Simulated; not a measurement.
Job for C3H9Al, SMILES C[CH](C)[AlH2], PBE-D3(BJ)/def2-SVP.

Input for the program:
```yaml
crystal:
  periodic: [false, false, false]
  atoms:
    - {symbol: Al, position_ang: [-1.52459938, 0.03648067, -0.00000000]}
    - {symbol: H, position_ang: [-2.32158582, 0.16224563, 1.37707502]}
    - {symbol: H, position_ang: [-2.32158582, 0.16224562, -1.37707501]}
    - {symbol: C, position_ang: [0.41235329, -0.35083330, 0.00000000]}
    - {symbol: C, position_ang: [1.13215092, 0.11108793, 1.26847848]}
    - {symbol: C, position_ang: [1.13215092, 0.11108793, -1.26847848]}
    - {symbol: H, position_ang: [0.42491126, -1.46331778, 0.00000000]}
    - {symbol: H, position_ang: [2.18056083, -0.23695627, 1.29060608]}
    - {symbol: H, position_ang: [1.16399504, 1.21181149, 1.33928148]}
    - {symbol: H, position_ang: [0.64450490, -0.25659400, 2.18543446]}
    - {symbol: H, position_ang: [0.64450490, -0.25659401, -2.18543445]}
    - {symbol: H, position_ang: [2.18056083, -0.23695628, -1.29060607]}
    - {symbol: H, position_ang: [1.16399505, 1.21181149, -1.33928148]}
basis:
  gaussian:
    orbitals: def2-SVP
hamiltonian:
  xc: pbe
  dispersion: d3bj
relax: {f_tol: 0.002, max_steps: 200}
```

Log of the run:

```
WARN dft: RAYON_NUM_THREADS=1 ignored (pool sized by the plan → 1); use --threads N
Functional definition: PBE
integrals: 0.05 GiB planned
1189 factors; their error is unknown
mean field: 0.29 GiB planned
mean field evaluation 1: about -9828.2242 eV, gradient 6.9e1 eV
mean field evaluation 2: about -9749.8484 eV, gradient 1.5e2 eV
mean field evaluation 4: about -9840.8618 eV, gradient 1.1e1 eV
mean field evaluation 8: about -9841.1375 eV, gradient 1.5e-1 eV
mean field evaluation 16: about -9841.0823 eV, gradient 6.0e-5 eV
mean field -9841.08232601 eV, -361.6531049555 hartree, gradient 5.7e-5 eV, S^2 0.000000; 0 other end points of the search recorded, 0 dependent functions left out
the calculation of the forces begins
reference -9841.08236594 eV, -361.6531064232 hartree; 20, 20 occupied and 85, 85 virtual orbitals, 1189 factors
relax step   1: F+E_penalty+E_count = -9841.32874238 eV  Δ(F+E_penalty+E_count) = +0.000e0 eV  max|allowed force component| = 2.629e-1 eV/Å  Δτ_max = 0.0000 Å  (28 SCF iters, accepted)
these checks for a lower state are left out or cut short: starts, cluster_reference, orbital_swaps, neighbouring_geometries, increment
integrals: 0.05 GiB planned
1189 factors; their error is unknown
mean field: 0.29 GiB planned
mean field -9841.09524732 eV, -361.6535798050 hartree, gradient 1.6e-5 eV, S^2 0.000000; 0 other end points of the search recorded, 0 dependent functions left out
the calculation of the forces begins
reference -9841.09528738 eV, -361.6535812774 hartree; 20, 20 occupied and 85, 85 virtual orbitals, 1189 factors
relax step   2: F+E_penalty+E_count = -9841.34053786 eV  Δ(F+E_penalty+E_count) = -1.180e-2 eV  max|allowed force component| = 8.334e-2 eV/Å  Δτ_max = 0.0144 Å  (30 SCF iters, accepted)
these checks for a lower state are left out or cut short: starts, cluster_reference, orbital_swaps, neighbouring_geometries, increment
integrals: 0.05 GiB planned
1189 factors; their error is unknown
mean field: 0.29 GiB planned
mean field evaluation 32: about -9841.0967 eV, gradient 1.6e-5 eV
mean field -9841.09667414 eV, -361.6536322397 hartree, gradient 1.6e-5 eV, S^2 0.000000; 0 other end points of the search recorded, 0 dependent functions left out
the calculation of the forces begins
reference -9841.09671425 eV, -361.6536337138 hartree; 20, 20 occupied and 85, 85 virtual orbitals, 1189 factors
relax step   3: F+E_penalty+E_count = -9841.34153965 eV  Δ(F+E_penalty+E_count) = -1.002e-3 eV  max|allowed force component| = 1.079e-2 eV/Å  Δτ_max = 0.0068 Å  (31 SCF iters, accepted)
these checks for a lower state are left out or cut short: starts, cluster_reference, orbital_swaps, neighbouring_geometries, increment
integrals: 0.05 GiB planned
1189 factors; their error is unknown
mean field: 0.29 GiB planned
mean field -9841.09671246 eV, -361.6536336481 hartree, gradient 1.0e-5 eV, S^2 0.000000; 0 other end points of the search recorded, 0 dependent functions left out
the calculation of the forces begins
reference -9841.09675258 eV, -361.6536351223 hartree; 20, 20 occupied and 85, 85 virtual orbitals, 1189 factors
relax step   4: F+E_penalty+E_count = -9841.34154943 eV  Δ(F+E_penalty+E_count) = -9.774e-6 eV  max|allowed force component| = 2.281e-3 eV/Å  Δτ_max = 0.0011 Å  (22 SCF iters, accepted)
these checks for a lower state are left out or cut short: starts, cluster_reference, orbital_swaps, neighbouring_geometries, increment
integrals: 0.05 GiB planned
1189 factors; their error is unknown
mean field: 0.29 GiB planned
mean field -9841.09671142 eV, -361.6536336097 hartree, gradient 1.1e-5 eV, S^2 0.000000; 0 other end points of the search recorded, 0 dependent functions left out
the calculation of the forces begins
reference -9841.09675154 eV, -361.6536350840 hartree; 20, 20 occupied and 85, 85 virtual orbitals, 1189 factors
relax step   5: F+E_penalty+E_count = -9841.34155107 eV  Δ(F+E_penalty+E_count) = -1.642e-6 eV  max|allowed force component| = 7.778e-4 eV/Å  Δτ_max = 0.0005 Å  (21 SCF iters, accepted)
integrals: 0.05 GiB planned
1189 factors; their error is unknown
mean field: 0.29 GiB planned
mean field evaluation 64: about -9841.0967 eV, gradient 2.1e-3 eV
mean field -9841.09671142 eV, -361.6536336097 hartree, gradient 1.1e-5 eV, S^2 0.000000; 1 other end points of the search recorded, 0 dependent functions left out
the calculation of the forces begins
reference -9841.09675154 eV, -361.6536350840 hartree; 20, 20 occupied and 85, 85 virtual orbitals, 1189 factors
Total energy: -9841.34159119 eV, -361.6626327752 hartree
Atom 0 at    -1.535999     0.036604    -0.000000 Å, force     0.000341     0.000391    -0.000000 eV/Å
Atom 1 at    -2.339439     0.158684     1.386852 Å, force    -0.000074    -0.000374    -0.000039 eV/Å
Atom 2 at    -2.339439     0.158684    -1.386852 Å, force    -0.000074    -0.000374     0.000039 eV/Å
Atom 3 at     0.412977    -0.349568     0.000000 Å, force    -0.000558     0.000778     0.000000 eV/Å
Atom 4 at     1.136977     0.112139     1.276480 Å, force     0.000673     0.000241     0.000535 eV/Å
Atom 5 at     1.136977     0.112139    -1.276480 Å, force     0.000673     0.000241    -0.000535 eV/Å
Atom 6 at     0.419346    -1.470787     0.000000 Å, force    -0.000164    -0.000069     0.000000 eV/Å
Atom 7 at     2.192563    -0.241209     1.300119 Å, force    -0.000338    -0.000141    -0.000036 eV/Å
Atom 8 at     1.173302     1.220832     1.347294 Å, force    -0.000037    -0.000332    -0.000322 eV/Å
Atom 9 at     0.644394    -0.255812     2.200353 Å, force    -0.000035     0.000056    -0.000345 eV/Å
Atom 10 at     0.644394    -0.255812    -2.200353 Å, force    -0.000035     0.000056     0.000345 eV/Å
Atom 11 at     2.192563    -0.241209    -1.300119 Å, force    -0.000338    -0.000141     0.000036 eV/Å
Atom 12 at     1.173302     1.220832    -1.347294 Å, force    -0.000037    -0.000332     0.000322 eV/Å
Dipole moment:     0.148346    -0.037961    -0.000000 e Å
```

Self-consistency was reached.

Cost: around 15 core-seconds (rough).
